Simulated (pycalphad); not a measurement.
Source of the numbers: pycalphad with the COST 507 light-alloy database (1999); pressure 1 atm. The database dates from 1999; later assessments differ in places, in temperatures and in the compounds included.

Molar enthalpy of Al-2.66Zn-0.64Sn (at.%) in equilibrium (SER reference):

| T (K) | H (kJ/mol) | phases |
|---|---|---|
| 1100 | 34.42 | liquid |
| 1060 | 33.15 | liquid |
| 1020 | 31.88 | liquid |
| 980 | 30.61 | liquid |
| 940 | 29.35 | liquid |
| 920 | 28.71 | liquid |
| 900 | 19.85 | fcc + liquid |
| 860 | 16.63 | fcc + liquid |
| 820 | 15.03 | fcc + liquid |
| 780 | 13.73 | fcc + liquid |
| 740 | 12.49 | fcc + liquid |
| 700 | 11.29 | fcc + liquid |
| 660 | 10.11 | fcc + liquid |
| 620 | 8.95 | fcc + liquid |
| 580 | 7.82 | fcc + liquid |
| 540 | 6.70 | fcc + liquid |
| 500 | 5.61 | fcc + liquid |
| 480 | 5.02 | fcc + bct (Sn) |
| 460 | 4.49 | fcc + bct (Sn) |
| 420 | 3.44 | fcc + bct (Sn) |
| 380 | 2.31 | fcc + hcp (Zn) + bct (Sn) |

Cooling from 920 K to 480 K, across the freezing range, releases 23.7 kJ/mol, or 829 J/g. The slope is 32 J/(mol K) in the liquid and 27 J/(mol K) just below the solidus, where it includes any heat of precipitation. Liquidus 919 K, solidus 485 K. Changes were sought between steps of 20 K, so a narrower field can be missed.
